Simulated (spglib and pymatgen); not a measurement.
Space group P4/mbm (No. 127); a = b = 12.418 Å, c = 4.064 Å, α = β = γ = 90.00°

| atom | site | symmetry | x | y | z |
|---|---|---|---|---|---|
| Sc | 2a | 4/m.. | 0.0000 | 0.0000 | 0.0000 |
| Sc | 4h | m.2m | 0.1752 | 0.3248 | 0.5000 |
| Sc | 4h | m.2m | 0.3866 | 0.1134 | 0.5000 |
| Si | 4g | m.2m | 0.0659 | 0.4341 | 0.0000 |
| Si | 8i | m.. | 0.2011 | 0.1636 | 0.0000 |
| Si | 8j | m.. | 0.0028 | 0.1529 | 0.5000 |
| Rh | 8i | m.. | 0.0208 | 0.2460 | 0.0000 |

Q: Compute the powder pattern for Ag Kα radiation (λ = 0.560885 Å).

A: Simulated powder pattern, Ag Kα, λ = 0.560885 Å (kinematic, ideal powder, no thermal factors, no anomalous dispersion; the 30 strongest lines at most, above 1 %, up to 2θ = 30°):

| 2θ (°) | I/Imax (%) | hkl |
|---|---|---|
| 7.32 | 68 | (220) |
| 7.91 | 39 | (001) |
| 10.37 | 35 | (400) |
| 10.79 | 50 | (221) |
| 12.25 | 9.1 | (321) |
| 13.05 | 100 | (401) |
| 13.22 | 15 | (510) |
| 13.31 | 33 | (411) |
| 13.56 | 34 | (331) |
| 14.05 | 11 | (421) |
| 14.68 | 21 | (440) |
| 15.79 | 19 | (610) |
| 15.87 | 46 | (002) |
| 16.42 | 34 | (620) |
| 16.63 | 15 | (540) |
| 16.70 | 28 | (441) |
| 17.50 | 18 | (222)+(601) |
| 18.25 | 39 | (621) |
| 18.99 | 13 | (402) |
| 19.17 | 9.8 | (631)+(412) |
| 20.54 | 9.1 | (721)+(432) |
| 21.68 | 13 | (442) |
| 22.46 | 13 | (612)+(741) |
| 22.91 | 26 | (622)+(821) |
| 23.06 | 11 | (542) |
| 23.50 | 9.4 | (661) |
| 24.65 | 21 | (841)+(642) |
| 26.11 | 12 | (403) |
| 27.44 | 9.7 | (10 1 1)+(832) |
| 29.14 | 9.4 | (623) |

Structure: Materials Project mp-1196760, relaxed with DFT. Analysis: spglib and pymatgen, 0.01 Å.
